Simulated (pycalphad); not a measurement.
All values are pycalphad results on the COST 507 light-alloy database (1999) (1 atm), not direct measurements. These are 1990s assessments: newer ones move some temperatures and phases. Amounts are mole fractions of atoms.

**Question.** Give the equilibrium state of Al-11.7Mg-14.8Cu (at.%) at 700 K.

**Answer.** fcc, fraction 0.460, with 1.8 Mg, 1.0 Cu at.%; SPHASE, fraction 0.434, with 25.0 Mg, 25.0 Cu at.%; ALCU_THETA, fraction 0.106, with no Mg, 32.7 Cu at.%.

Database names, with the compositions (at.%) that they take in these runs: SPHASE: Al 50 Mg 25 Cu 25; ALCU_THETA: Al 67 Cu 32. An entry "none" or "no" means that the model of the phase leaves that element out.
